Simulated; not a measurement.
A set of cells, compared by their band gap.

Cell A: CeTaN3 (P4mm), 5 atoms in the cell; this is a cell whose start was taken from, or built on, an entry of a structure database, and that this text hasn't matched to a measured one; spin state with PBE: no moments, k-point mesh 8×8×8 on the run's own vectors.
```xyz
5
Lattice="3.8344 0.0000 0.0000 0.0000 3.8344 0.0000 0.0000 0.0000 4.8881" Properties=species:S:1:pos:R:3 pbc="T T T"
Ce     1.9172     1.9172     1.9266
Ta     0.0000     0.0000     3.9615
N      0.0000     1.9172     3.2606
N      1.9172     0.0000     3.2606
N      0.0000     0.0000     0.9660
```

Cell B: CeTaN3 (R3c), 10 atoms in the cell; this is a cell whose start was taken from, or built on, an entry of a structure database, and that this text hasn't matched to a measured one; spin state with PBE: no moments, k-point mesh 8×8×8 on the run's own vectors.
```xyz
10
Lattice="2.8381 1.6386 4.6835 -2.8381 1.6386 4.6835 0.0000 -3.2771 4.6835" Properties=species:S:1:pos:R:3 pbc="T T T"
Ce     0.0000     0.0000     6.6913
Ce     0.0000     0.0000    13.7166
Ta     0.0000     0.0000     2.9602
Ta     0.0000     0.0000     9.9855
N      1.7321    -0.3929    10.9192
N     -1.2063    -1.3036    10.9192
N     -0.5258     1.6965    10.9192
N      1.1060     1.2457     8.5774
N     -1.6318     0.3350     8.5774
N      0.5258    -1.5807     8.5774
```

Cell C: CeTaN3 (Pnma), 20 atoms in the cell; this is a structure built by hand that this text hasn't matched to a measured one; spin state with PBE: no moments, k-point mesh 6×6×4 on the run's own vectors.
```
CELL_PARAMETERS angstrom
      0.00000     0.00000     5.61034
      5.72530     0.00000     0.00000
      0.00000     7.97702     0.00000
ATOMIC_POSITIONS crystal
  Ce 0.99234 0.45323 0.25000
  Ce 0.50766 0.95323 0.25000
  Ce 0.00766 0.54677 0.75000
  Ce 0.49234 0.04677 0.75000
  Ta 0.00000 0.00000 0.00000
  Ta 0.50000 0.50000 0.50000
  Ta 0.00000 0.00000 0.50000
  Ta 0.50000 0.50000 0.00000
  N  0.10103 0.03123 0.25000
  N  0.39897 0.53123 0.25000
  N  0.89897 0.96877 0.75000
  N  0.60103 0.46877 0.75000
  N  0.19794 0.30281 0.55291
  N  0.30206 0.80281 0.94709
  N  0.80206 0.69719 0.05291
  N  0.69794 0.19719 0.44709
  N  0.80206 0.69719 0.44709
  N  0.69794 0.19719 0.05291
  N  0.19794 0.30281 0.94709
  N  0.30206 0.80281 0.55291
```

Computed with an electronic-structure code (plane waves, PAW), the program's default PAW set, cutoff 500 eV. The structures are at rest with PBE; other levels are single points on them. Neutral cells; Fermi-Dirac smearing of at most 0.05 eV in the solids, energies taken to zero width. The lattices are those relaxed with PBE, so at other levels the solids can be strained. Larger cells are relaxed from a start prepared with the learned potential CHGNet, on a coarser mesh till forces fall under 0.03 eV/Å, which some starts already meet. No structure search was made; lower ones may exist. Spin-orbit coupling is left out. Runs with 4f elements can settle in higher electronic states, so these values are less sure. A dispersion term ran beside these levels; it doesn't touch the electrons. Gaps are highest filled to lowest empty Kohn-Sham level on the run's k-point mesh, states of defects and surfaces included; edges off the mesh make the true gap smaller, and under 0.08 eV counts as none; a gap is called direct where the least direct separation is within 0.02 eV of it.

Q: What does r2SCAN give for the band gap of each cell (eV)?

A: 
```csv
system,r2SCAN
A,0.62
B,1.21
C,0.48
```

With r2SCAN the value is lowest for C and highest for B.

The program is a first-principles code.
